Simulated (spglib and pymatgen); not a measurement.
Space group P2₁/m (No. 11); a = 6.610 Å, b = 3.815 Å, c = 10.761 Å, α = γ = 90.00°, β = 98.14°

```
atom  site  symmetry       x       y       z
----  ----  --------  ------  ------  ------
Ti      2e         m  0.4490  0.2500  0.1014
Ti      2e         m  0.3071  0.2500  0.4352
Ti      2e         m  0.7468  0.2500  0.3446
Pb      2e         m  0.0046  0.7500  0.1503
O       2e         m  0.4747  0.7500  0.0736
O       2e         m  0.2558  0.2500  0.6173
O       2e         m  0.6438  0.2500  0.5210
O       2e         m  0.1673  0.2500  0.0559
O       2e         m  0.0447  0.2500  0.3709
O       2e         m  0.4346  0.2500  0.2858
O       2e         m  0.7502  0.2500  0.1754
```

Q: Compute the powder pattern for Cu Kα radiation (λ = 1.54184 Å).

A: Simulated powder pattern, Cu Kα, λ = 1.54184 Å (kinematic, ideal powder, no thermal factors, no anomalous dispersion; the 30 strongest lines at most, above 1 %, up to 2θ = 90°):

```tsv
2θ (°)	d (Å)	I/Imax (%)	hkl
8.30	10.653	73	(001)
13.53	6.543	58	(100)
14.85	5.965	20	(-1 0 1)
16.88	5.253	34	(101)
22.98	3.871	22	(102)
25.08	3.551	30	(003)
27.26	3.271	21	(200)
27.36	3.260	33	(-2 0 1)
27.76	3.214	59	(-1 1 1)
28.78	3.102	76	(012)
28.92	3.087	60	(111)
29.68	3.010	41	(201)
30.29	2.951	33	(103)
30.87	2.897	100	(-1 1 2)
32.96	2.717	29	(112)
33.65	2.663	35	(004)
34.52	2.599	18	(-1 0 4)
34.55	2.596	30	(-2 0 3)
36.25	2.478	30	(-2 1 1)
38.08	2.363	28	(211)
38.31	2.350	21	(-2 1 2)
41.40	2.181	14	(300)
47.67	1.908	40	(020)
47.74	1.905	14	(-3 1 1)
49.04	1.858	16	(-3 1 2)
52.80	1.734	14	(115)
53.30	1.719	26	(312)
57.15	1.612	21	(-1 1 6)
60.19	1.537	22	(-2 2 3)+(215)
61.38	1.511	14	(-3 1 5)
```

The structure is the DFT-relaxed one (GGA, GGA+U or r2SCAN) of Materials Project entry mp-504427. (spglib and pymatgen; tolerance 0.01 Å.)
